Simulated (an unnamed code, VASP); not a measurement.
**GdSi2Rh2 in two plane-wave programs**

Wanted: the spread between two codes on one cell, functional and k mesh. The cell is taken from a series of VASP runs on this material, whose earlier steps may have relaxed, scaled or displaced it; both programs get it as it stands.

Program: the unnamed code. Level of theory: plane waves, with VASP 6.6.1 beside it; relaxation of cell and atoms at LDA, DFT+U. Results are calculated unless marked as measured.

### Step 1. The structure

It takes space group I4/mmm (No. 139, tetragonal). The conventional cell has a = 3.984 Å, b = 3.984 Å, c = 9.851 Å, α = 90.00°, β = 90.00°, γ = 90.00°. Nearest to Gd lie 10 Si at 3.07 to 3.70 Å and 8 Rh at 3.17 Å. Si has 4 Rh at 2.35 Å and 5 Si at 2.44 to 3.76 Å and 5 Gd at 3.07 to 3.70 Å nearest. Rh has 4 Si at 2.35 Å and 4 Rh at 2.82 Å and 4 Gd at 3.17 Å nearest. Farther neighbours are not listed.

### Step 2. The unnamed code: relaxation of cell and atoms, LDA, DFT+U

The unnamed code runs on its default PAW (the set named soft_2) files.

The relaxed volume is the usual yardstick between codes: its relative difference is about their pressure difference at one cell divided by the bulk modulus.

The input, input.yaml:

```yaml
crystal:
  lattice:
    - [-1.9922002934, 1.9922002934, 4.925615319]
    - [1.9922002934, -1.9922002934, 4.925615319]
    - [1.9922002934, 1.9922002934, -4.925615319]
  atoms:
    - { symbol: Gd, position: [0.0, 0.0, 0.0], spin: 7.0 }
    - { symbol: Si, position: [0.6239806994, 0.6239806994, 0.0] }
    - { symbol: Si, position: [0.3760193006, 0.3760193006, 0.0] }
    - { symbol: Rh, position: [0.75, 0.25, 0.5], spin: 0.6 }
    - { symbol: Rh, position: [0.25, 0.75, 0.5], spin: 0.6 }
hamiltonian:
  xc: lda
  pseudopotentials: { kind: paw }
  hubbard:
    sites:
      - { species: Gd, l: f, u_eff: 7.0 }
      - { species: Rh, l: d, u_eff: 4.0 }
magnetization:
  spin_polarized: true
kpoints:
  mp_grid: { grid: [7, 7, 7] }
scf:
  occupations: { method: methfessel_paxton, width: 0.2 }
relax:
  f_tol: 0.01
  max_steps: 60
  cell: { stress_tol: 0.05 }
output:
  forces: true
  stress: true
```

On the command line:

```sh
> dft run input.yaml --threads 4 --pin off --max-ram 9216MiB --backend cpu --events-out ev --progress --plain --runs-dir out
```

Numbers of over 12 decimals in the logs are rounded to 6 here.

The program printed:

```text
basis.fft_grid_basis auto: the FFT boxes are laid along the combinations [[1, 0, 1], [0, 1, 1], [0, 0, 1]] of the cell's own vectors, 3.984, 3.984 and 5.674 Å long. The dense box has 27×27×40 points. Along the cell's own vectors, as sized, it would have 40×40×40, 2.19 times as many. Of the 16 symmetry operations that the crystal satisfies within crystal.symmetry.tolerance (time reversal apart; of a slab, those that k [...]
Gd: projections on atomic orbitals take those of the free atom [Kr 4d10] 4f7 5s2 5p6 5d1 6s2, of charge +0.00 (hamiltonian.pseudopotentials.projection_atoms); the dataset's partial waves leave at most 2.5e-4 of an orbital's norm unspanned inside its sphere
Si: projections on atomic orbitals take those of the free atom [Ne] 3s2 3p2, of charge +0.00 (hamiltonian.pseudopotentials.projection_atoms); the dataset's partial waves leave at most 6.1e-8 of an orbital's norm unspanned inside its sphere
Rh: projections on atomic orbitals take those of the free atom [Ar 3d10] 4s2 4p6 4d8 5s1, of charge +0.00 (hamiltonian.pseudopotentials.projection_atoms); the dataset's partial waves leave at most 8.9e-6 of an orbital's norm unspanned inside its sphere
Engine: dft, aarch64-unknown-linux-gnu
Pseudopotentials: kind: paw
Pseudopotential: Gd, paw, valence charge 18, recommended cutoff 420 eV (normal), Gd.paw
Pseudopotential: Si, paw, valence charge 4, recommended cutoff 420 eV (normal), Si.paw
Pseudopotential: Rh, paw, valence charge 17, recommended cutoff 420 eV (normal), Rh.paw
Functional definition: SPW92
  exchange = slater_x
  correlation = pw_c
Crystal: 5 atoms, lattice volume = 78.196 Å³
Basis set: ecut = 420 eV, 1517 PW (Γ), FFT grids on a1+a3, a2+a3, a3
Bands: 41, of which v1, the nominal top of the filled ones, is band 30 counted from 1 (29 counted from 0)
Symmetry: 16 space group operations
Space group: I4/mmm (ITA 139), of the structure as read, at distance tolerance 4.3e-5 Å
Magnetic group: BNS 139.531 (UNI 1191), of the structure as read, at distance tolerance 4.3e-5 Å
k-points: 40 of 343
Non-local potential: Gd, projectors of the file, l = 0: 3, l = 1: 2, l = 2: 2, l = 3: 3
Non-local potential: Si, projectors of the file, l = 0: 2, l = 1: 2, l = 2: 2
Non-local potential: Rh, projectors of the file, l = 0: 3, l = 1: 2, l = 2: 2, l = 3: 1
PAW form: soft (Blöchl's): semilocal exchange-correlation on the pseudo side does not see the compensation charge
PAW frozen core: Gd, regenerated for the run's functional, and the local potential with it (the file was generated under x = pbe(κ = 0.804, μ = 0.219515), c = pbe(β = 0.066725))
PAW frozen core: Si, regenerated for the run's functional, and the local potential with it (the file was generated under x = pbe(κ = 0.804, μ = 0.219515), c = pbe(β = 0.066725))
PAW frozen core: Rh, regenerated for the run's functional, and the local potential with it (the file was generated under x = pbe(κ = 0.804, μ = 0.219515), c = pbe(β = 0.066725))
PAW one-centre angular grid: Gd, 590 points (default); XC on 64 Gauss nodes
PAW one-centre angular grid: Si, 110 points (default); XC on 64 Gauss nodes
PAW one-centre angular grid: Rh, 590 points (default); XC on 64 Gauss nodes
Initial density: superposition of atomic densities (chi_scale 0.1, normalization cell, long waves kept (reshape's long-wave potential 0.00 eV rms))
Starting moments: Σ|m| = 8.2 μB on 3 of 5 sites
Initial wavefunctions: pseudopotential atomic-orbital guess
Functional: x = slater, c = lda
SCF iter   1: F=—  HF=-22904.824372 eV  |F-HF|=—  |Δ(HF+E_count)|=         —  Δρ=8.42e-2 (↑8.42e-2 ↓6.99e-2)  dr2=2.54e1  dr2_m=3.27e-1  M=7.551 μB ∫|m|=7.699 μB  β_m=0.30  ethr=3.10e-3  ⟨swp⟩=5.8  Hψ=12293  notcnv=0
Mixer restart at iter 1: flushing history
preconditioner: auto → Kerker (q_TF=auto, 2.610 Å⁻¹)  [metal: Δε(μ)=0.027 eV  Ē_g=10.182 eV  σ=0.200 eV  W_gap=0.08  n_scr=32 (ndim 8)  ℏωp=27.2 eV  f_vac=0.000  D(μ)=2.56/eV (n_scr^D=14)]
spin=Collinear: Kerker preconditioning applied to the charge; magnetization (m = ρ↑ − ρ↓) channel mixes plain (no charge-response kernel on spin).
SCF iter   2: F=—  HF=-22901.328564 eV  |F-HF|=—  |Δ(HF+E_count)|=    3.50e0  Δρ=3.85e-2 (↑3.85e-2 ↓3.23e-2)  dr2=3.38e0  dr2_m=2.75e-1  M=7.418 μB ∫|m|=7.552 μB  β_m=0.39  ethr=3.10e-3  ⟨swp⟩=2.9  Hψ=7205  notcnv=0  defer=121
SCF iter   3: F=—  HF=-22901.437078 eV  |F-HF|=—  |Δ(HF+E_count)|=   1.09e-1  Δρ=2.04e-2 (↑1.11e-2 ↓2.04e-2)  dr2=1.84e-1  dr2_m=1.16e-1  M=7.395 μB ∫|m|=7.490 μB  β_m=0.70  ethr=3.10e-3  ⟨swp⟩=2.3  Hψ=5718  notcnv=0  defer=124
SCF iter   4: F=—  HF=-22901.919308 eV  |F-HF|=—  |Δ(HF+E_count)|=   4.82e-1  Δρ=6.03e-3 (↑6.03e-3 ↓5.13e-3)  dr2=7.03e-2  dr2_m=6.11e-3  M=7.322 μB ∫|m|=7.385 μB  β_m=0.58  ethr=3.06e-4  ⟨swp⟩=2.1  Hψ=6650  notcnv=0  defer=121
SCF iter   5: F=—  HF=-22901.895187 eV  |F-HF|=—  |Δ(HF+E_count)|=   2.41e-2  Δρ=2.87e-3 (↑2.87e-3 ↓2.46e-3)  dr2=1.22e-2  dr2_m=2.74e-3  M=7.305 μB ∫|m|=7.360 μB  β_m=0.79  ethr=1.17e-4  ⟨swp⟩=2.2  Hψ=5646  notcnv=0  defer=120
[...]
SCF iter   3: F=—  HF=-22901.440418 eV  |F-HF|=—  |Δ(HF+E_count)|=   1.24e-1  Δρ=2.04e-2 (↑1.10e-2 ↓2.04e-2)  dr2=1.88e-1  dr2_m=1.18e-1  M=7.401 μB ∫|m|=7.497 μB  β_m=0.69  ethr=3.10e-3  ⟨swp⟩=2.3  Hψ=5545  notcnv=0  defer=114
SCF iter   4: F=—  HF=-22901.928296 eV  |F-HF|=—  |Δ(HF+E_count)|=   4.88e-1  Δρ=6.13e-3 (↑6.13e-3 ↓5.04e-3)  dr2=7.11e-2  dr2_m=6.03e-3  M=7.324 μB ∫|m|=7.389 μB  β_m=0.58  ethr=3.14e-4  ⟨swp⟩=2.1  Hψ=6664  notcnv=0  defer=116
SCF iter   5: F=—  HF=-22901.903361 eV  |F-HF|=—  |Δ(HF+E_count)|=   2.49e-2  Δρ=2.95e-3 (↑2.95e-3 ↓2.39e-3)  dr2=1.24e-2  dr2_m=2.75e-3  M=7.306 μB ∫|m|=7.364 μB  β_m=0.79  ethr=1.18e-4  ⟨swp⟩=2.2  Hψ=5631  notcnv=0  defer=114
SCF iter   6: F=—  HF=-22901.901781 eV  |F-HF|=—  |Δ(HF+E_count)|=   1.58e-3  Δρ=1.17e-3 (↑1.17e-3 ↓5.62e-4)  dr2=1.05e-3  dr2_m=4.01e-4  M=7.273 μB ∫|m|=7.320 μB  β_m=0.88  ethr=2.06e-5  ⟨swp⟩=2.1  Hψ=5084  notcnv=0  defer=114
SCF iter   7: F=—  HF=-22901.902645 eV  |F-HF|=—  |Δ(HF+E_count)|=   8.64e-4  Δρ=3.58e-4 (↑3.58e-4 ↓3.30e-4)  dr2=5.76e-5  dr2_m=7.52e-5  M=7.262 μB ∫|m|=7.305 μB  β_m=0.94  ethr=1.75e-6  ⟨swp⟩=2.0  Hψ=5309  notcnv=0  defer=114
SCF iter   8: F=—  HF=-22901.902764 eV  |F-HF|=—  |Δ(HF+E_count)|=   1.19e-4  Δρ=1.82e-4 (↑6.17e-5 ↓1.82e-4)  dr2=1.72e-5  dr2_m=8.70e-6  M=7.255 μB ∫|m|=7.294 μB  β_m=0.97  ethr=9.61e-8  ⟨swp⟩=2.0  Hψ=5658  notcnv=0  defer=114
SCF iter   9: F=—  HF=-22901.879856 eV  |F-HF|=—  |Δ(HF+E_count)|=         —  Δρ=1.24e-4 (↑1.24e-4 ↓1.21e-4)  dr2=1.88e-5  dr2_m=3.53e-6  M=7.258 μB ∫|m|=7.294 μB  β_m=0.97  ethr=2.87e-8  ⟨swp⟩=2.0  Hψ=5672  notcnv=0  defer=114
Mixer restart at iter 9: flushing history
iteration 9: the input's own smearing fills from here on; a Gaussian of 0.2 eV has filled iterations ahead of it
SCF iter  10: F=—  HF=-22901.879861 eV  |F-HF|=—  |Δ(HF+E_count)|=   5.68e-6  S|Δr|=    0.00e0  Δρ=3.64e-5 (↑3.58e-5 ↓3.64e-5)  dr2=2.08e-6  dr2_m=2.45e-7  M=7.260 μB ∫|m|=7.295 μB  β_m=0.98  ethr=2.87e-8  ⟨swp⟩=2.2  Hψ=4638  notcnv=0  defer=114
SCF iter  11: F=—  HF=-22901.879861 eV  |F-HF|=—  |Δ(HF+E_count)|=   7.15e-8  S|Δr|=    0.00e0  Δρ=1.45e-5 (↑1.45e-5 ↓9.54e-6)  dr2=3.97e-7  dr2_m=2.31e-8  M=7.260 μB ∫|m|=7.296 μB  β_m=0.86  ethr=3.47e-9  ⟨swp⟩=2.1  Hψ=5125  notcnv=0  defer=114
SCF iter  12: F=-22901.879861 eV  HF=-22901.879861 eV  |F-HF|=2.44e-8  |Δ(HF+E_count)|=   1.21e-7  S|Δr|=    0.00e0  Δρ=6.45e-6 (↑3.54e-6 ↓6.45e-6)  dr2=4.23e-8  dr2_m=6.22e-9  M=7.261 μB ∫|m|=7.296 μB  ethr=1.67e-10  ⟨swp⟩=3.0  Hψ=7824  notcnv=0
SCF 1 converged in 12 iterations: F = -22901.879861 eV  dr2 = 4.23e-8
a single-point calculation of the run's input, under the relaxation's own `scf.mixing.negative_modes` where the relaxation goes by `scf.lower_state_search: light` itself or types `scf.max_iter`, was made at the relaxed geometry, from the atoms, in 12 SCF iterations in all. It converged +0.0 meV from the relaxation's final energy, with moments (7.09, 0.00, 0.00, 0.01, 0.01 Bohr magnetons, atom by atom), which does not count as lower, and the relaxation's result stands. No further magnetic order was relaxed to its end, and one can end lower (see `relax.adjacent_minimum`). Of the state that the single point found these notices stand: [rest of the remark cut]
SCF converged after 6 iterations
Stability not checked: this state was not tested for a lower state beside it, because cold or Methfessel-Paxton smearing, or corrected tetrahedra, fill the levels in a way that the test cannot read (fill_not_monotonic; see scf.lower_state_search)
Magnetization: 7.2607 μB (33.6304 up, 26.3696 down)
Absolute magnetization: 7.2954 μB (∫|ρ↑−ρ↓|, with the PAW one-centre terms)
Spin contamination: 0.0172 ħ² per cell (⟨S²⟩ above its minimum at these occupations)
Per-site moments (μB) at R_I (Å): [(7.085519, 1.272403), (-0.000978686, 0.972894), (-0.000978686, 0.972894), (0.012352, 0.972894), (0.012352, 0.972894)]
Free energy (F): -22901.879861 eV
Harris-Foulkes:  -22901.879861 eV  (|F-HF|=2.18e-11)
Internal energy: -22901.877148 eV  (E = F + TS)
E sigma→0 (E₀):  -22901.879183 eV
Entropy (-TS):   -0.002713 eV (-0.543 meV/atom)
Fermi energy:    16.367028 eV
--- Per-component energies (eV) ---
  E_band       = -273.664339
  E_kinetic    = 1655.153298
  E_local      = -6398.776608  (includes V_loc(G=0)·N_el)
  E_nonlocal   = 1068.227517
  E_hartree    = 2515.465463
  E_xc         = -791.619536
  E_vxc        = -915.384872  (∫ρ·V_xc dr)
  E_hubbard    = 5.056501  (on-site DFT+U / exact-exchange correction)
  E_vhub       = -48.518909  (the Hubbard potential's part of the band-sum identity)
  E_paw        = -14147.038809  (= ΣΔE_a)
  E_vpaw       = -665.296981  (= ΣTr[D̂ρ^β])
  E_aug_tail   = 0.001630  (compensation charges beyond the density's cutoff)
  E_ewald      = -6811.039263
  E_core_change = 2.692659  (= ΣΔE_core)
  E_smearing   = -0.002713  (= −TS)
  E_closure    = 0.000000  (closes the sum)
  Σ components = -22901.879861   (vs F -22901.879861, Δ=0.00e0)
--- Forces (eV/Å), atoms counted from 1 ---
  atom   1  Gd     0.00000000     0.00000000    -0.00000000
  atom   2  Si     0.00000000     0.00000000     0.00053332
  atom   3  Si     0.00000000     0.00000000    -0.00053332
  atom   4  Rh     0.00000000     0.00000000     0.00000000
  atom   5  Rh     0.00000000     0.00000000     0.00000000
  max |Σ_I F_I| component: 9.89e-17 eV/Å
--- Stress (GPa, compression-positive) ---
        0.008505       0.000000       0.000000
        0.000000       0.008505      -0.000000
       -0.000000      -0.000000      -0.007752
  P = ⅓ Tr σ = 0.0031 GPa (0.031 kbar)
--- Relaxed structure (5 steps of the walk, 5 accepted, 1 SCFs on fresh bases) ---
  F+E_penalty+E_count = -22901.87986116 eV   max|allowed force component| = 5.333e-4 eV/Å   (the final SCF, on the basis selected at the relaxed cell)
  cell:  # Å, volume = 79.0651 Å³
    - [-2.004170, 2.004170, 4.921024]
    - [2.004170, -2.004170, 4.921024]
    - [2.004170, 2.004170, -4.921024]
  atoms:
    - { symbol: Gd, position: [0, 0, 0] }
    - { symbol: Si, position: [0.623668, 0.623668, 0] }
    - { symbol: Si, position: [0.376332, 0.376332, 0] }
    - { symbol: Rh, position: [0.75, 0.250000, 0.500000] }
    - { symbol: Rh, position: [0.250000, 0.75, 0.500000] }
```

Wall time 33 s (4 threads of Arm Neoverse V1, shared host); peak memory 0.68 GiB; 2.1 min of CPU time.

(Part 1 of 2 ends here.)

[Lines on the potential files, build, host, timing and source positions are cut from VASP's logs without a mark.]

[Logs are printed without paths, hosts, clocks, repeated set-up lines and the standing remarks that a program may print on its own settings, such as how far it seeks lower states.]

[Hosts, paths, dates, database ids (printed as entryN), source tags and the programs' standing remarks are cut or masked in the printed files.]
